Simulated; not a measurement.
DFT, PBE, plane waves, the program's default PAW files, spin-polarised: LiGdSe2, long cell, atoms displaced (from the phase in space group 166, mp-15792) (Li4Se8Gd4), 16 atoms, spin-polarised from a ferromagnetic start (7 μB on Gd). Basis and mesh were picked for this test and aren't claimed converged.

```
Item                                                                     Result
---------------------------------------  --------------------------------------
cell                                     6.88, 6.88, 27.53 Å; 34.7, 34.7, 34.7°
distance to the nearest atom                                     2.79 to 2.88 Å
task                                                               single point
k mesh                                                                    4×4×1
hamiltonian.xc                                                              pbe
kind of files                                                               paw
scf.occupations.method                                                 gaussian
scf.occupations.width                                                   0.05 eV
output.forces                                                              true
magnetization.spin_polarized                                               true
binding of workers (--pin)                                                  off
k-point pools (--kpoint-pools)                                                1
memory maximum (--max-ram)                                                 8GiB
accuracy                                                       medium (default)
basis.precision                                                  auto (default)
basis.xc_grid                                                       2 (default)
scf.eigensolver.kind                                             auto (default)
scf.convergence.dr2_threshold                                   1e-07 (default)
scf.lower_state_search                                          light (default)
k-points after symmetry (for each spin)                                      10
bands at the start                                                          144
electrons                                                                   212
plane waves at Γ                                                           7373
cutoff (eV)                                                                 420
FFT grid                                                               30×48×96
symmetry operations                                                           1
```

One run each.

All on 4 threads. Base settings, kept where nothing else is said: scf.mixing.algorithm = auto (default), scf.mixing.preconditioner = auto (default), scf.algorithm = auto (default) (scf.mixing.beta, scf.mixing.ndim, scf.mixing.q_tf not set). The settings tried:…
- scf.mixing.preconditioner = resta
- scf.mixing.algorithm = msr1
- scf.mixing.ndim = 4
- scf.mixing.algorithm = anderson, scf.mixing.ndim = 1
- scf.mixing.ndim = 16
- the base settings
- scf.mixing.algorithm = broyden, scf.mixing.preconditioner = kerker, scf.mixing.q_tf = 0.5 1/Å
- scf.mixing.preconditioner = none
- scf.algorithm = direct_min
- scf.mixing.algorithm = anderson, scf.mixing.ndim = 4
- scf.mixing.algorithm = broyden, scf.mixing.beta = 0.3
- scf.mixing.algorithm = broyden, scf.mixing.preconditioner = kerker
- scf.mixing.preconditioner = kerker
- scf.mixing.algorithm = anderson, scf.mixing.ndim = 16
- scf.mixing.preconditioner = kerker_dos
- scf.mixing.algorithm = anderson
- scf.mixing.preconditioner = local_kerker
- scf.mixing.algorithm = broyden, scf.mixing.beta = 1
- scf.mixing.algorithm = broyden, scf.mixing.beta = 0.1
- scf.mixing.algorithm = broyden, scf.mixing.preconditioner = none
- scf.mixing.algorithm = broyden
- scf.mixing.algorithm = broyden, scf.mixing.beta = 0.7
- scf.mixing.algorithm = broyden, scf.mixing.preconditioner = kerker, scf.mixing.q_tf = 1.5 1/Å
- scf.mixing.preconditioner = ldos

**Question.** Name the extremes by SCF iterations (all cycles of the run, searches included): fewest, most, and any that don't converge.

**Answer.** Fewest SCF iterations (all cycles of the run, searches included), with those close behind: scf.algorithm = direct_min (10); scf.mixing.preconditioner = local_kerker (12). Most among those that reach the base run's result: scf.mixing.algorithm = anderson, scf.mixing.ndim = 1 (51). All converged.

```
setting                                                                                        SCF iterations (all cycles of the run, searches included)  applications of H to a band        end
---------------------------------------------------------------------------------------------  ---------------------------------------------------------  ---------------------------  ---------
scf.algorithm = direct_min                                                                                                                            10                       469299  converged
scf.mixing.preconditioner = local_kerker                                                                                                              12                        70513  converged
scf.mixing.preconditioner = ldos                                                                                                                      14                        71315  converged
scf.mixing.algorithm = broyden, scf.mixing.preconditioner = kerker, scf.mixing.q_tf = 0.5 1/Å                                                         14                        74931  converged
scf.mixing.algorithm = broyden, scf.mixing.beta = 0.7                                                                                                 15                        95567  converged
scf.mixing.algorithm = broyden, scf.mixing.preconditioner = none                                                                                      16                        84087  converged
scf.mixing.algorithm = broyden, scf.mixing.preconditioner = kerker, scf.mixing.q_tf = 1.5 1/Å                                                         16                        84505  converged
the base settings                                                                                                                                     17                        89069  converged
scf.mixing.algorithm = msr1                                                                                                                           17                        89069  converged
scf.mixing.preconditioner = kerker_dos                                                                                                                17                        84209  converged
scf.mixing.preconditioner = resta                                                                                                                     17                        90200  converged
scf.mixing.preconditioner = kerker                                                                                                                    18                        89155  converged
scf.mixing.ndim = 16                                                                                                                                  18                        93281  converged
scf.mixing.preconditioner = none                                                                                                                      19                        93896  converged
scf.mixing.algorithm = broyden, scf.mixing.beta = 1                                                                                                   19                       118972  converged
scf.mixing.ndim = 4                                                                                                                                   20                       102548  converged
scf.mixing.algorithm = anderson, scf.mixing.ndim = 16                                                                                                 21                       106269  converged
scf.mixing.algorithm = broyden                                                                                                                        22                       112238  converged
scf.mixing.algorithm = anderson                                                                                                                       22                       114748  converged
scf.mixing.algorithm = broyden, scf.mixing.beta = 0.3                                                                                                 22                       112238  converged
scf.mixing.algorithm = broyden, scf.mixing.preconditioner = kerker                                                                                    23                       116426  converged
scf.mixing.algorithm = anderson, scf.mixing.ndim = 4                                                                                                  26                       127325  converged
scf.mixing.algorithm = broyden, scf.mixing.beta = 0.1                                                                                                 36                       183617  converged
scf.mixing.algorithm = anderson, scf.mixing.ndim = 1                                                                                                  51                       164372  converged
```

An iteration's cost differs between solvers, so these counts don't give the time. 2 planned settings were not run, for want of time.

Keys are those of the program.
